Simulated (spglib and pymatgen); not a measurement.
```xyz
32
Lattice="13.4315 0.0000 0.0000 0.0000 6.0448 0.0000 0.0000 0.0000 5.1191" Properties=species:S:1:pos:R:3 pbc="T T T"
Cd     3.0628     1.5112     0.5017
Cd    10.3687     4.5336     4.6174
Cd     3.6530     4.5336     3.0613
Cd     9.7785     1.5112     2.0578
H      1.4859     0.7323     2.7502
H     11.9456     5.3125     2.3690
H      5.2298     5.3125     0.1906
H      8.2017     0.7323     4.9285
H      8.2017     2.2901     4.9285
H      5.2298     3.7546     0.1906
H     11.9456     3.7546     2.3690
H      1.4859     2.2901     2.7502
Se     1.2462     4.5336     0.0523
Se    12.1853     1.5112     5.0669
Se     5.4696     1.5112     2.6118
Se     7.9619     4.5336     2.5073
O      4.9016     1.5112     4.2023
O      8.5299     4.5336     0.9168
O      1.8142     4.5336     1.6428
O     11.6173     1.5112     3.4763
O      2.1318     3.2163     4.3891
O     11.2997     2.8285     0.7300
O      4.5839     2.8285     1.8296
O      8.8476     3.2163     3.2896
O      8.8476     5.8508     3.2896
O      4.5839     0.1939     1.8296
O     11.2997     0.1939     0.7300
O      2.1318     5.8508     4.3891
O      1.3740     1.5112     2.1534
O     12.0575     4.5336     2.9657
O      5.3417     4.5336     4.7130
O      8.0898     1.5112     0.4062
```

**Question.** Find the space group, the conventional cell and the occupied Wyckoff positions.

**Answer.** Orthorhombic, point group mmm, Pearson symbol oP32; the primitive cell holds 32 atoms. Sites, in one of the equivalent choices of origin:

Space group Pnma (No. 62); a = 13.4315 Å, b = 6.0448 Å, c = 5.1191 Å, α = 90.00°, β = 90.00°, γ = 90.00°

```json
[
 {"atom": "Cd", "site": "4c", "symmetry": ".m.", "x": "0.2280", "y": "0.2500", "z": "0.0980"},
 {"atom": "H", "site": "8d", "symmetry": "1", "x": "0.1106", "y": "0.1211", "z": "0.5372"},
 {"atom": "Se", "site": "4c", "symmetry": ".m.", "x": "0.0928", "y": "0.7500", "z": "0.0102"},
 {"atom": "O", "site": "4c", "symmetry": ".m.", "x": "0.1351", "y": "0.7500", "z": "0.3209"},
 {"atom": "O", "site": "8d", "symmetry": "1", "x": "0.3413", "y": "0.0321", "z": "0.3574"},
 {"atom": "O", "site": "4c", "symmetry": ".m.", "x": "0.1023", "y": "0.2500", "z": "0.4207"}
]
```

Coordinates from mp-697264 of the Materials Project (computed, not measured). Worked out with spglib and pymatgen to 0.01 Å.
